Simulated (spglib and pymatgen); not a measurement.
## DyZn: one structure

```
CELL_PARAMETERS angstrom
      3.54501     0.00000     0.00000
      0.00000     3.54501     0.00000
      0.00000     0.00000     3.54501
ATOMIC_POSITIONS crystal
  Dy 0.00000 0.00000 0.00000
  Zn 0.50000 0.50000 0.50000
```

Question: Give the reciprocal lattice vectors (with 2π) and the volume of the Brillouin zone.

Answer: rows in 1/Å:
```
1.7724  0.0000  0.0000
0.0000  1.7724  0.0000
0.0000  0.0000  1.7724
```

Zone volume 5.568 Å⁻³.

Question: How many irreducible k-points remain of a Γ-centred 6×6×6 mesh, with time reversal?

Answer: 20 of 216.

Question: Which high-symmetry points and path would a band plot use?

Answer: Several could match; the one computed here: the path of Hinuma et al. (seekpath, lattice type cP2): Γ–X, X–M, M–Γ, Γ–R, R–X, R–M.

```json
[
 {"point": "Γ", "k1": "0.0000", "k2": "0.0000", "k3": "0.0000"},
 {"point": "X", "k1": "0.0000", "k2": "0.5000", "k3": "0.0000"},
 {"point": "M", "k1": "0.5000", "k2": "0.5000", "k3": "0.0000"},
 {"point": "R", "k1": "0.5000", "k2": "0.5000", "k3": "0.5000"}
]
```

Structure: Materials Project mp-2303, relaxed with DFT. By spglib and pymatgen, symprec 0.01 Å.
